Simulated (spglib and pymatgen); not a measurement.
# RbInBP2HO9 structure problem

Space group P-1 (No. 2); a = 5.3431 Å, b = 8.4188 Å, c = 8.4230 Å, α = 87.89°, β = 80.03°, γ = 86.98°

| atom | site | symmetry | x | y | z |
|---|---|---|---|---|---|
| Rb | 2i | 1 | 0.2766 | 0.1719 | 0.3816 |
| In | 2i | 1 | 0.2820 | 0.6890 | 0.2936 |
| B | 2i | 1 | 0.8925 | 0.2274 | 0.0638 |
| H | 2i | 1 | 0.6040 | 0.3822 | 0.0300 |
| P | 2i | 1 | 0.1914 | 0.0808 | 0.8046 |
| P | 2i | 1 | 0.2154 | 0.5639 | 0.6914 |
| O | 2i | 1 | 0.0296 | 0.9009 | 0.2880 |
| O | 2i | 1 | 0.0726 | 0.4244 | 0.6530 |
| O | 2i | 1 | 0.9635 | 0.3409 | 0.1738 |
| O | 2i | 1 | 0.2802 | 0.6922 | 0.0358 |
| O | 2i | 1 | 0.1273 | 0.1682 | 0.9663 |
| O | 2i | 1 | 0.7189 | 0.3220 | 0.4534 |
| O | 2i | 1 | 0.7525 | 0.0978 | 0.1583 |
| O | 2i | 1 | 0.5410 | 0.4865 | 0.2409 |
| O | 2i | 1 | 0.4366 | 0.1388 | 0.7084 |

**Question.** Which lines does a powder of this crystal give with Cu Kα1 radiation (λ = 1.54056 Å)?

**Answer.** Simulated powder pattern, Cu Kα1, λ = 1.54056 Å (kinematic, ideal powder, no thermal factors, no anomalous dispersion; the 30 strongest lines at most, above 1 %, up to 2θ = 90°):

| 2θ (°) | d (Å) | I/Imax (%) | hkl |
|---|---|---|---|
| 10.66 | 8.293 | 68 | (001) |
| 14.78 | 5.987 | 49 | (011) |
| 19.48 | 4.554 | 26 | (110) |
| 21.13 | 4.202 | 39 | (020) |
| 21.41 | 4.146 | 85 | (002) |
| 21.49 | 4.131 | 35 | (-1 0 1) |
| 23.99 | 3.706 | 16 | (0 -2 1) |
| 24.95 | 3.566 | 59 | (102) |
| 26.50 | 3.360 | 78 | (120) |
| 27.27 | 3.268 | 94 | (121) |
| 27.69 | 3.219 | 45 | (1 -1 2) |
| 27.77 | 3.209 | 100 | (1 -2 0) |
| 29.62 | 3.014 | 26 | (-1 0 2) |
| 29.96 | 2.980 | 34 | (1 2 -1) |
| 30.67 | 2.913 | 63 | (-1 2 1) |
| 30.69 | 2.911 | 19 | (0 -2 2) |
| 31.44 | 2.843 | 28 | (1 1 -2) |
| 32.36 | 2.764 | 31 | (003) |
| 33.82 | 2.648 | 41 | (013) |
| 33.84 | 2.647 | 34 | (1 -2 2) |
| 33.94 | 2.639 | 30 | (201) |
| 34.08 | 2.628 | 49 | (200) |
| 39.54 | 2.277 | 20 | (220) |
| 41.37 | 2.180 | 16 | (2 -2 1) |
| 42.84 | 2.109 | 22 | (2 2 -1) |
| 43.94 | 2.059 | 19 | (213) |
| 44.13 | 2.050 | 23 | (041) |
| 45.31 | 2.000 | 19 | (0 -1 4) |
| 47.30 | 1.920 | 20 | (1 -4 0) |
| 54.96 | 1.669 | 20 | (321)+(3 -1 2) |

Structure: Materials Project mp-766175, relaxed with DFT. Worked out with spglib and pymatgen to 0.01 Å.
